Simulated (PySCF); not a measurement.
A run for PySCF: R-BP86/6-31G* on C2H6GeO (SMILES C=[CH][GeH2][OH]), a point of a torsion scan.

```python
from pyscf import gto, scf, dft, mp
from pyscf.data.elements import chemcore

mol = gto.M(
    atom='''
    C     1.85804523   -0.06124241    0.10596310
    C     0.68217102    0.11239063   -0.47324996
    Ge   -1.00902649    0.37444577    0.47569551
    O    -2.16555161   -0.80894769   -0.09053115
    H     1.96368850   -0.05048508    1.17960866
    H     2.76673262   -0.21269204   -0.45789102
    H     0.61517466    0.09451096   -1.55495604
    H    -1.69786738    1.65692842    0.11166877
    H    -0.85926811    0.24081441    1.97476321
    H    -2.20709467   -1.64736147    0.36231170
    ''',
    basis='6-31g*',
    cart=True,
    charge=0, spin=0, verbose=3, max_memory=1800)
mf = dft.RKS(mol, xc='b88,p86')
mf.conv_tol = 1e-8
mf.max_cycle = 100
mf.kernel()
if not mf.converged:
    mf = mf.newton().run(mf.mo_coeff, mf.mo_occ)
```

It printed:

```
converged SCF energy = -2232.00262113654
```

The run converged.

Cost: very roughly 10 core-seconds.
